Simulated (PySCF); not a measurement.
Gas-phase reaction: 4 CH₃Cl = 2 Cl₂ + C₄H₁₀ (n-butane) + H₂

Energies from PySCF (xtb for GFN2), thermal terms from the rigid-rotor harmonic-oscillator model, ideal gas at 1 bar. The comparison is the NASA 1993 polynomial table, which mixes measured and estimated data. † marks an energy on the PBE0/def2-TZVP geometry and frequencies; other levels use their own. 6-31G* has spherical d functions here. All species are closed-shell singlets.

Levels: a) PBE/def2-SVP; b) HF/def2-TZVP†; c) HF/6-31G*; d) GFN2-xTB; e) LDA/def2-TZVP†.

Q: Order the levels by the distance of their ΔH°(298 K) from the table for this reaction, closest first.

A: a (-6 kJ), e (-23 kJ), b (+59 kJ), c (+100 kJ), d (-119 kJ)

The table gives 202 kJ. The order holds for this reaction alone, and for the 1993 entries, some of which have been revised since.
